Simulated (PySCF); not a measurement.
Gas-phase reaction: WO2F2 + H2 + 2 F + WF6 = 2 WF5OH

Energies from PySCF, thermal terms from the rigid-rotor harmonic-oscillator model, ideal gas at 1 bar. † marks an energy on the PBE0/def2-TZVP geometry and frequencies. CCSD(T) freezes the core. Open shells (unrestricted): F (multiplicity 2, electronic degeneracy 6); the rest are closed-shell singlets. Spin-orbit splitting is ignored; it lowers the true energy and changes the entropy of F. B3LYP is the form with VWN-RPA correlation. W: scalar-relativistic def2 core potential, no spin-orbit coupling. WO2F2, WF5OH: computed as isolated molecules; such fragments, hydroxides, amides, oligomers or adducts are transient or little studied in the gas. CCSD(T) isn't extrapolated to the basis-set limit. The harmonic model lacks anharmonicity and excited electronic states, which grow with temperature; levels with a mode under 35 cm⁻¹ are left out. Soft modes under 120 cm⁻¹ make the harmonic entropy rough for WF5OH. Warning, large T1 diagnostic: WF5OH, WF6, WO2F2 (CCSD(T)/def2-SVP†).

```csv
level,"ΔE electronic, kJ","ΔH°(298 K), kJ","ΔS°(298 K), J/K","ΔG°(2000 K), kJ"
B3LYP/def2-TZVP†,-837,-809,-332,-163
BLYP/def2-TZVP†,-836,-808,-332,-162
CCSD(T)/def2-SVP†,-795,-767,-332,-121
M06-2X/def2-TZVP†,-860,-832,-332,-186
PBE/def2-TZVP†,-883,-855,-332,-210
ωB97X-V/def2-TZVP†,-869,-841,-332,-195
```
ΔH° is lowest at PBE/def2-TZVP† and highest at CCSD(T)/def2-SVP†. No reference value is set beside these.
